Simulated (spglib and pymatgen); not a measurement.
**MnFeSn4: a form to analyse**

The cell below is in an arbitrary setting: basis, origin, orientation and order of atoms are not standard.

```yaml
crystal:
  lattice:
    - [3.35197, -3.35197, 2.68820]
    - [0.00000, 0.00000, -5.37641]
    - [3.35197, 3.35197, -2.68820]
  atoms:
    - { symbol: Fe, position: [0.46336, 0.57931, 0.27749] }
    - { symbol: Mn, position: [0.46336, 0.07931, 0.27749] }
    - { symbol: Sn, position: [0.28930, 0.49228, 0.77749] }
    - { symbol: Sn, position: [0.96336, 0.99228, 0.45155] }
    - { symbol: Sn, position: [0.63742, 0.16634, 0.77749] }
    - { symbol: Sn, position: [0.96336, 0.66634, 0.10343] }
```

Task: Find the space group, the conventional cell and the occupied Wyckoff positions.

Result: Tetragonal, point group 422, Pearson symbol tI12; the primitive cell holds 6 atoms. Sites, in one of the equivalent choices of origin:

Space group I422 (No. 97); a = b = 6.7039 Å, c = 5.3764 Å, α = β = γ = 90.00°

```csv
atom,site,symmetry,x,y,z
Mn,2b,422,0.0000,0.0000,0.5000
Fe,2a,422,0.0000,0.0000,0.0000
Sn,8j,..2,0.3370,0.1630,0.2500
```

The structure is the DFT-relaxed one (GGA, GGA+U or r2SCAN) of Materials Project entry mp-1221751. Analysis: spglib and pymatgen, 0.01 Å.
